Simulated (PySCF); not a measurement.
Gas-phase reaction: ZrO₂ + 2 NH + 2 Cl = ZrCl₂(OH)₂ + 2 N

Method: PySCF energies (xtb for GFN2) plus ideal-gas RRHO corrections (1 bar). † marks an energy on the PBE0/def2-TZVP geometry and frequencies; other levels use their own. CCSD(T) freezes the core. Open shells (unrestricted): NH (multiplicity 3), Cl (multiplicity 2), N (multiplicity 4); the rest are closed-shell singlets. GFN2 has no spin-polarisation term. Spin-orbit splitting is ignored; it lowers the true energy and changes the entropy of Cl. Zr: scalar-relativistic def2 core potential, no spin-orbit coupling. ZrCl₂(OH)₂: computed as isolated molecules; such fragments, hydroxides, amides, oligomers or adducts are transient or little studied in the gas. CCSD(T) isn't extrapolated to the basis-set limit. Warning, large T1 diagnostic: ZrO₂ (CCSD(T)/def2-SVP†).

CCSD(T)/def2-SVP† gives ΔH°(298 K) = -899 kJ.

Task: What do HF/def2-TZVP†, GFN2-xTB, PBE/def2-TZVP† give?

Result: HF/def2-TZVP†: -1005 kJ; GFN2-xTB: -795 kJ; PBE/def2-TZVP†: -775 kJ. For scale, ΔH°(298 K) is -899 kJ at this level, -887 kJ at ωB97M-V/def2-TZVP†, and runs from -1005 to -735 kJ over the 18 levels computed.
